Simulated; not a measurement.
**Quick settings and what they miss: Nb6PtAu (P1, 8 atoms in the cell)**

Self-consistent single point.

```
Nb6PtAu
1.0
    5.21713     0.00000     0.00000
    0.00000     5.21713     0.00000
    0.00000     0.00000     5.21713
Nb Pt Au
6 1 1
Cartesian
  0.03164   2.66696   3.89155
 -0.08612   2.55505   1.26021
  3.97764   0.03759   2.63434
  1.34970   0.03921   2.62362
  2.54654   3.93859  -0.03513
  2.59791   1.30164  -0.00610
  0.00870  -0.05688   0.00604
  2.61683   2.56066   2.66830
```

Level of theory: r2SCAN, default PAW files made with PBE (plane waves).

Base settings: basis.ecutwfc = 500 eV; kpoints.mp_grid.grid = 3 3 3; hamiltonian.xc = r2scan; hamiltonian.pseudopotentials = {kind: paw} (the program's default PAW files); scf.occupations.method = methfessel_paxton; scf.occupations.width = 0.136 eV.

Tight run (finer mesh or higher cutoff; not a proven limit): basis.ecutwfc: 500 eV → 700 eV; kpoints.mp_grid.grid: 3 3 3 → 5 5 5; scf.convergence.dr2_threshold: default (1e-07 eV) → 1e-09 eV. It gave Fermi level (on the code's own zero) 18.89 eV; pressure -1.79 GPa; largest force (vector length) 0.971 eV/Å.

Quick runs, as changes from the base:
- A: the base itself
- B: basis.ecutwfc: 500 eV → 350 eV; kpoints.mp_grid.grid: 3 3 3 → 4 4 4; scf.occupations.method: methfessel_paxton → fermi_dirac; scf.occupations.width: 0.136 eV → 0.2 eV
- C: basis.ecutwfc: 500 eV → 210 eV; kpoints.mp_grid.grid: 3 3 3 → 4 4 4; hamiltonian.xc: r2scan → lda [LDA (PW92)]

Energies are extrapolated to zero smearing width, which holds to low order in the width alone.

Dashes: energy of C, another energy zero; count of C, another kind of functional, whose work the count does not hold.

† marks runs with another functional, U, potentials or spin treatment: their distance from the tight run is not a convergence error alone.

The count of work is k-points × plane waves × bands × iterations; it is no time. 

Pressures in the table are the program's without its Pulay estimate, at a fixed set of plane waves; the tight run's value above holds the estimate.

The starting cell comes from a database of computed structures (which also holds hypothetical and non-ambient phases and stackings), without a prior relaxation at this level. Its atoms were displaced at random from the sites of space group no. 200. Spin polarisation is off. Without a gap this mesh is coarse (it stands for a supercell whose shortest vector is 16 Å).

| run | energy less tight (meV/atom) | pressure less tight (GPa) | largest miss in a force vector (eV/Å) | count of work / tight |
|---|---|---|---|---|
| A | -9.7 | 0.26 | 0.273 | 0.12 |
| B | -6.6 | -0.81 | 0.241 | 0.17 |
| C† | – | -148.45 | 0.263 | – |

Among the runs at the tight run's level, the energy misses run from 6.6 to 9.7 meV/atom.

Left out of this page: 3 runs of the series outside the window shown, repeating another row's setting, or not comparable.

Keys are those of the program.
